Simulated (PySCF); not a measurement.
Gas-phase reaction: GeBr2 + 3 CF4 = GeF3 + Br2 + 3 CF3

Energies from PySCF, thermal terms from the rigid-rotor harmonic-oscillator model, ideal gas at 1 bar. † marks an energy on the PBE0/def2-TZVP geometry and frequencies; other levels use their own. MP2 freezes the core. 6-31G* has spherical d functions here. Open shells (unrestricted): GeF3 (multiplicity 2), CF3 (multiplicity 2); the rest are closed-shell singlets. B3LYP is the form with VWN-RPA correlation. Br, Ge: all electrons, no relativistic terms. GeF3: computed as isolated molecules; such fragments, hydroxides, amides, oligomers or adducts are transient or little studied in the gas. MP2 isn't extrapolated to the basis-set limit; its ΔH°(298 K) is 809.6 kJ in def2-SVP and 756.6 kJ in def2-TZVPP. The harmonic model lacks anharmonicity and excited electronic states, which grow with temperature; levels with a mode under 35 cm⁻¹ are left out. Soft modes under 120 cm⁻¹ make the harmonic entropy rough for GeBr2.

```json
[
 {"level": "B3LYP/6-31G*", "ΔE electronic, kJ": "808", "ΔH°(298 K), kJ": "790", "ΔS°(298 K), J/K": "235", "ΔG°(2000 K), kJ": "319"},
 {"level": "HF/def2-TZVP†", "ΔE electronic, kJ": "605", "ΔH°(298 K), kJ": "587", "ΔS°(298 K), J/K": "235", "ΔG°(2000 K), kJ": "118"},
 {"level": "M06-2X/def2-TZVP†", "ΔE electronic, kJ": "746", "ΔH°(298 K), kJ": "729", "ΔS°(298 K), J/K": "235", "ΔG°(2000 K), kJ": "259"},
 {"level": "MP2/def2-SVP†", "ΔE electronic, kJ": "827", "ΔH°(298 K), kJ": "810", "ΔS°(298 K), J/K": "235", "ΔG°(2000 K), kJ": "340"},
 {"level": "PBE/def2-SVP", "ΔE electronic, kJ": "818", "ΔH°(298 K), kJ": "801", "ΔS°(298 K), J/K": "236", "ΔG°(2000 K), kJ": "329"},
 {"level": "PBE0/def2-QZVP†", "ΔE electronic, kJ": "736", "ΔH°(298 K), kJ": "719", "ΔS°(298 K), J/K": "235", "ΔG°(2000 K), kJ": "249"}
]
```
ΔH° is lowest at HF/def2-TZVP† and highest at MP2/def2-SVP†. No reference value is set beside these.
